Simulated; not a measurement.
# (NaBr)1(AgBr)2 [001] superlattice, started as rocksalt type: from the cell to its phonons, part 2 of 2

Aim: the vibrations of (NaBr)1(AgBr)2 [001] superlattice, started as rocksalt type, their spectra, and whether the structure is stable.

DFT PBEsol, scalar-relativistic, plane waves, PAW.

So far. Step 3 (Tight relaxation): The largest force component left is 0.63 meV/Å and the pressure is -0.001 GPa, within the tolerances set. The cell now holds 23.61 Å³/atom. The relaxed cell has a = 4.061, c = 17.185 Å (conventional setting).

The structure was built from a prototype and need not be the compound's stable phase.

## Step 4: Zone-centre response

The zone centre is the only wavevector solved here; it holds the modes that light can see, as far as symmetry allows. The response to a homogeneous field gives the Born charges and the dielectric tensor, and its change with displacement the Raman tensors.

The input, input.yaml:

```yaml
crystal:
  lattice:
    - [2.8712378109, 2.8712378109, 0.0]
    - [-2.8712378109, 2.8712378109, 0.0]
    - [2.8712378109, 0.0, 8.5925549154]
  atoms:
    - { symbol: Ag, position: [0.3353322037, 0.6646677963, 0.3293355926] }
    - { symbol: Ag, position: [0.6646677963, 0.3353322037, 0.6706644074] }
    - { symbol: Br, position: [0.5, 0.5, 0.0] }
    - { symbol: Br, position: [0.8288100062, 0.1711899938, 0.3423799877] }
    - { symbol: Br, position: [0.1711899938, 0.8288100062, 0.6576200123] }
    - { symbol: Na, position: [0.0, 0.0, 0.0] }
kpoints:
  mp_grid: { grid: [8, 8, 8] }
hamiltonian:
  xc: pbesol
scf:
  occupations: { method: fixed }
output:
  eigenvalues: true
phonons:
  method: dfpt
  dielectric: true
  rigid_motions: translations
  raman: true
```

Command:

```bash
$ dft run input.yaml --threads 8 --pin off --max-ram 14336MiB --backend cpu --events-out ev --progress --plain --runs-dir out
```

Elapsed: 27 min, on 8 threads of Arm Neoverse V1, shared host; peak memory 5.9 GiB.

This step gave:

```
sum-rule residual before enforcement                    : 5.92e-4 eV/Å²
miss of the charge sum rule                             : 0.01550 e
estimated error of the dielectric tensor                : 0.02079
estimated error of the Born charges                     : 0.02424 e
point group                                             : 4/mmm
highest optical mode at the zone centre (no LO-TO term) : 174.8 cm⁻¹
lowest optical zone-centre mode                         : 28.8 cm⁻¹
mean high-frequency dielectric constant                 : 5.210
largest Born charge (third of the trace)                : 1.499 e
mean static dielectric constant                         : 11.99
top of the zone-centre spectrum with the field          : 189.6 cm⁻¹
```

Without the LO-TO term. Patterns of degenerate modes are one choice out of their space. Modes at Γ, with each element's share of the kinetic energy:

```
mode  frequency (cm⁻¹)  symmetry  Ag %  Br %  Na %
   1               0.0  acoustic    45    50     5
   2               0.0  acoustic    45    50     5
   3               0.0  acoustic    45    50     5
   4              28.8        Eg    78    22     0
   5              28.8        Eg    78    22     0
   6              33.6        Eu    22    59    18
   7              33.6        Eu    22    59    18
   8              76.1       A1g    92     8     0
   9              78.7        Eu    32    66     1
  10              78.7        Eu    32    66     1
  11              87.0       A2u    54    43     4
  12              95.3        Eg    22    78     0
  13              95.3        Eg    22    78     0
  14             108.5       A2u     1    91     7
  15             118.5       A1g     8    92     0
  16             143.6       A2u     0    16    84
  17             174.8        Eu     0    24    76
  18             174.8        Eu     0    24    76
```

Displacements in mode 4 (28.8 cm⁻¹), the largest set to 1:
```
Ag1  0.22  1.00  0.00
Ag2 -0.22 -1.00  0.00
Br3  0.00  0.00  0.00
Br4  0.14  0.62  0.00
Br5 -0.14 -0.62  0.00
Na6  0.00  0.00  0.00
```

Displacements in mode 9 (78.7 cm⁻¹), the largest set to 1:
```
Ag1  0.00 -0.61  0.00
Ag2  0.00 -0.61  0.00
Br3  0.00 -0.24  0.00
Br4  0.01  1.00  0.00
Br5  0.01  1.00  0.00
Na6  0.00 -0.39  0.00
```

Optical modes at the zone centre, without and with the macroscopic field of the longitudinal modes; each column is sorted by frequency, so a row need not hold one and the same mode. Modes with and without the field, by row:

```
rank among optical modes  no field (cm⁻¹)  q along (1, 0, 0) (cm⁻¹)  q along (0, 0, 1) (cm⁻¹)
                       1             28.8                      28.8                      28.8
                       2             28.8                      28.8                      28.8
                       3             33.6                      33.6                      33.6
                       4             33.6                      34.8                      33.6
                       5             76.1                      76.1                      76.1
                       6             78.7                      78.7                      78.7
                       7             78.7                        87                      78.7
                       8               87                      95.3                      95.3
                       9             95.3                      95.3                      95.3
                      10             95.3                     108.5                      97.7
                      11            108.5                     109.3                     117.5
                      12            118.5                     118.5                     118.5
                      13            143.6                     143.6                     168.9
                      14            174.8                     174.8                     174.8
                      15            174.8                     189.6                     174.8
```

Born charge (rows field, columns displacement) (e), principal values of the symmetric part by kind of site:

```
atom  atoms with these values    low  middle   high   mean
 Ag1                        2   1.47    1.51   1.51   1.50
 Br3                        1  -1.63   -1.07  -1.07  -1.25
 Br4                        2  -1.54   -1.54  -1.26  -1.44
 Na6                        1   1.11    1.11   1.20   1.14
```

In full for Br4:

```
-1.54  0.00  0.00
 0.00 -1.54  0.00
 0.00  0.00 -1.26
```

High-frequency dielectric tensor:

```
5.25 0.00 0.00
0.00 5.25 0.00
0.00 0.00 5.12
```

Static dielectric tensor (ions relaxed, fixed cell):

```
12.74  0.00  0.00
 0.00 12.74  0.00
 0.00  0.00 10.48
```

Transverse modes. Infrared lines, with heights relative to the strongest:

```
position (cm⁻¹)  label  relative intensity
             29     Eg                 0.0
             34     Eu                 2.8
             76    A1g                 0.0
             79     Eu                 100
             87    A2u                  33
             95     Eg                 0.0
            108    A2u                  14
            118    A1g                 0.0
            144    A2u                  36
            175     Eu                  59
```

Activity x (w_L - w)^4 (n + 1)/w, 532 nm, 300 K; modes without the macroscopic field alone. Lines of the Raman spectrum (strongest = 100):

```
position (cm⁻¹)  label  relative intensity
             29     Eg                 5.4
             34     Eu                 0.0
             76    A1g                 100
             79     Eu                 0.0
             87    A2u                 0.0
             95     Eg                  36
            108    A2u                 0.0
            118    A1g                  43
            144    A2u                 0.0
            175     Eu                 0.0
```

Before it was imposed, the acoustic sum rule was missed by 5.9e-4 eV/Å² and the charge sum rule by 0.015 e. Small misses are needed for a sound result but don't prove that mesh and cutoff are converged. The lowest optical mode is real, 28.8 cm⁻¹.

## Step 5: Another isotope, element Ag, natural mass 107.868 amu

An isotope changes the mass and not the force constants, so no new electronic calculation is needed; the shifts show which modes move this element.

The same force constants with the mass of Ag changed from 107.868 to 108.905 u (phonopy, no LO-TO term). Both lists are sorted by frequency; levels can cross, so a row need not hold one and the same mode. Modes under 3 cm⁻¹ are left out. Isotope shifts, by row:

```
    q  rank  natural mass (cm⁻¹)  changed mass (cm⁻¹)
0 0 0     4                 28.8                28.69
0 0 0     5                 28.8                28.69
0 0 0     6                33.64                 33.6
0 0 0     7                33.64                 33.6
0 0 0     8                76.12                75.79
0 0 0     9                78.66                78.54
0 0 0    10                78.66                78.54
0 0 0    11                86.97                86.75
0 0 0    12                95.32                95.22
0 0 0    13                95.32                95.22
0 0 0    14                108.5                108.5
0 0 0    15                118.5                118.5
0 0 0    16                143.6                143.6
0 0 0    17                174.8                174.8
0 0 0    18                174.8                174.8
```

A mode of this element alone would shift by -0.48 %. The highest zone-centre frequency without the field goes from 174.8 to 174.8 cm⁻¹ (+0.0 %). The product of the frequency ratios over all optical modes at Γ is 0.978; the product rule, (m/m′)^(3k/2) (M′/M)^(3/2) with k = 2 such atoms and M the mass of the cell, gives 0.978.

## Step 6: Isotope substitution, element Br, natural mass 79.904 amu

The same for Br, from 79.90 to 80.92 u.

A mode of this element alone would shift by -0.63 %. The highest zone-centre frequency without the field goes from 174.8 to 174.6 cm⁻¹ (-0.2 %). The product of the frequency ratios over all optical modes at Γ is 0.954; the product rule, (m/m′)^(3k/2) (M′/M)^(3/2) with k = 3 such atoms and M the mass of the cell, gives 0.954.

## Step 7: Summary of results

```json
{"space group after relaxation (within 0.01 Å)": "I4/mmm", "volume per atom": "23.6 Å³", "gap on the k-mesh": "0.934 eV", "highest optical mode at the zone centre (no LO-TO term)": "175 cm⁻¹", "top of the zone-centre spectrum with the field": "190 cm⁻¹", "lowest optical zone-centre mode": "28.8 cm⁻¹", "mean high-frequency dielectric constant": "5.21", "mean static dielectric constant": "12.0", "largest Born charge (third of the trace)": "1.50 e", "imaginary modes at Γ (the only wavevector solved)": "none"}
```

**Reading.** The structure is stable against zone-centre distortions, since no mode there is imaginary; other wavevectors were not solved, so zone-boundary instabilities are untested. Without the field, the optical modes at Γ span 29 to 175 cm⁻¹. No dispersion was computed. The highest mode in this list at Γ, 174.8 cm⁻¹, is mostly motion of Na (76 % of the kinetic energy). With the macroscopic field of the longitudinal modes the top of the zone-centre spectrum lies at 190 cm⁻¹, against 175 cm⁻¹ without it. Lattice motion raises the mean dielectric constant from 5.210 to 11.99. The strongest infrared line is at 79 cm⁻¹. Averaged over orientations, the strongest Raman line at 532 nm and 300 K is at 76 cm⁻¹. The tensors are the static, non-resonant ones, while 532 nm light (2.33 eV) lies above the computed gap. The starting cell was built on a prototype and not taken from a measurement, so the phase need not exist. These are harmonic frequencies at zero temperature: anharmonic shifts, linewidths and thermal expansion are left out.

[Logs are printed without paths, hosts, clocks, repeated set-up lines and the standing remarks that a program may print on its own settings, such as how far it seeks lower states.]

[Hosts, paths, dates, database ids (printed as entryN), source tags and the programs' standing remarks are cut or masked in the printed files.]
